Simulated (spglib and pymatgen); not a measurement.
A powder of Y(FeSi)$_{2}$ is tetragonal.

Simulated powder pattern, Cu Kα, λ = 1.54184 Å (kinematic, ideal powder, no thermal factors, no anomalous dispersion; the 18 strongest lines at most, above 1 %, up to 2θ = 90°):

```
2θ (°)  I/Imax (%)
------  ----------
18.81          5.8
24.43           20
36.52           52
37.41          100
38.15           14
45.94           48
50.65          6.4
52.71          5.3
53.84           11
60.06           24
61.20           13
67.00           15
68.47           21
73.41          8.5
78.79          5.4
79.34           20
79.80          5.7
81.63          3.8
```

Assign Miller indices and find the cell.

Centring I, a = b = 3.951 Å, c = 9.436 Å, α = β = γ = 90.00°. Lines: 18.81° (002), 24.43° (101), 36.52° (103), 37.41° (112), 38.15° (004), 45.94° (200), 50.65° (114), 52.71° (211), 53.84° (105), 60.06° (213), 61.20° (204), 67.00° (220), 68.47° (116), 73.41° (215), 78.79° (303), 79.34° (312), 79.80° (224), 81.63° (008). The structure behind the pattern has space group I4/mmm (No. 139); the lines alone need not fix it.

Structure: Materials Project mp-5288, relaxed with DFT. Worked out with spglib and pymatgen to 0.01 Å.
